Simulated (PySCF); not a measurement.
Gas-phase reaction: 2 NH3 + 2 N2 → 3 N2H2

Energies from PySCF (xtb for GFN2), thermal terms from the rigid-rotor harmonic-oscillator model, ideal gas at 1 bar. The comparison is the NASA 1993 polynomial table, which mixes measured and estimated data. † marks an energy on the PBE0/def2-TZVP geometry and frequencies; other levels use their own. All species are closed-shell singlets. B3LYP is the form with VWN-RPA correlation. The harmonic model lacks anharmonicity and excited electronic states, which grow with temperature; levels with a mode under 35 cm⁻¹ are left out. The table's entry may be an old estimate for N2H2 (not checked at source).

ΔH° and ΔS° at 298 K: table 727 kJ, -114 J/K; B3LYP/def2-TZVP† 661 kJ, -114 J/K; BLYP/def2-TZVP† 645 kJ, -114 J/K; GFN2-xTB 289 kJ, -113 J/K; HF/def2-TZVP† 757 kJ, -114 J/K.

### Question
With the heat capacities included, give log10 K at 1000, 1400, 1600, 1800, 2000 K for each.

### Answer
| T (K) | table | B3LYP/def2-TZVP† | BLYP/def2-TZVP† | GFN2-xTB | HF/def2-TZVP† |
|---|---|---|---|---|---|
| 1000 | -44.3 | -40.9 | -40.1 | -21.3 | -45.9 |
| 1400 | -33.5 | -31.1 | -30.5 | -17.0 | -34.7 |
| 1600 | -30.1 | -28.0 | -27.5 | -15.6 | -31.1 |
| 1800 | -27.4 | -25.6 | -25.2 | -14.6 | -28.4 |
| 2000 | -25.2 | -23.7 | -23.3 | -13.7 | -26.2 |
Ten kJ in ΔG° is worth 0.52 decades in K at 1000 K and 0.26 at 2000 K. Holding ΔH° and ΔS° at their 298 K values would give -24.9 (table), -23.2 (B3LYP/def2-TZVP†), -22.8 (BLYP/def2-TZVP†) at 2000 K.
